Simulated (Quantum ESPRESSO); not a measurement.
A self-consistent single point of CdS (R3m, 2 atoms in the cell) with Quantum ESPRESSO.

Computed with PBE, PSlibrary PAW (PBE) pseudopotentials (plane waves; Quantum ESPRESSO).

```
CELL_PARAMETERS angstrom
      0.00000     2.89545     2.89545
      2.89545     0.00000     2.89545
      2.89545     2.89545     0.00000
ATOMIC_POSITIONS crystal
  Cd 0.00498 0.00498 0.00498
  S  0.25000 0.25000 0.25000
```

Reference input (self-consistent single point, DFT, PBE, plane waves, PSlibrary PAW (PBE) pseudopotentials): ecutwfc = 45 Ry; ecutrho = 540 Ry; occupations = smearing; smearing = fd; degauss = 0.00147 Ry; potentials = {Cd: Cd.pbe-n-kjpaw_psl.1.0.0.UPF, S: S.pbe-n-kjpaw_psl.1.0.0.UPF}; K_POINTS = automatic 3 3 3 0 0 0; conv_thr = 1e-11 Ry; mixing_beta = 0.7. This run's input differs from it in these lines:

```diff
@@ -19,2 +19,3 @@
     degauss = 0.00147,
+    nbnd = 9,
 /
```

The program printed (abridged):

```
     Self-consistent Calculation

     iteration #  1     ecut=    45.00 Ry     beta= 0.70

---- Real-time Memory Report at c_bands before calling an iterative solver
           271 MiB given to the printing process from OS
            50 MiB allocation reported by mallinfo(arena+hblkhd)
------------------

 %%%%%%%%%%%%%%%%%%%%%%%%%%%%%%%%%%%%%%%%%%%%%%%%%%%%%%%%%%%%%%%%%%%%%%%%%%%%%%
     Error in routine efermig (1):
     internal error, cannot bracket Ef
 %%%%%%%%%%%%%%%%%%%%%%%%%%%%%%%%%%%%%%%%%%%%%%%%%%%%%%%%%%%%%%%%%%%%%%%%%%%%%%

     stopping ...
```

The program stopped with an error at about iteration 1. 

The starting cell has typed, rounded lattice constants, without a prior relaxation at this level. Its lattice was rescaled by up to half a per cent. One atom was moved a little off its site on purpose.
